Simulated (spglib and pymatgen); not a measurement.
```yaml
crystal:
  lattice:
    - [4.26652, 0.00000, 0.00000]
    - [-2.13326, 3.69491, 0.00000]
    - [0.00000, 0.00000, 6.96137]
  atoms:
    - { symbol: Pr, position: [0.00000, 0.00000, 0.00000] }
    - { symbol: Al, position: [0.33333, 0.66667, 0.63890] }
    - { symbol: Al, position: [0.66667, 0.33333, 0.36110] }
    - { symbol: Ge, position: [0.33333, 0.66667, 0.27086] }
    - { symbol: Ge, position: [0.66667, 0.33333, 0.72914] }
```

Give it as an XYZ file.


```xyz
5
Lattice="4.2665 0.0000 0.0000 -2.1333 3.6949 0.0000 0.0000 0.0000 6.9614" Properties=species:S:1:pos:R:3 pbc="T T T"
Pr     0.0000     0.0000     0.0000
Al     0.0000     2.4633     4.4476
Al     2.1333     1.2316     2.5138
Ge     0.0000     2.4633     1.8856
Ge     2.1333     1.2316     5.0758
```

Coordinates from mp-1207205 of the Materials Project (computed, not measured). Analysis: spglib and pymatgen, 0.01 Å.
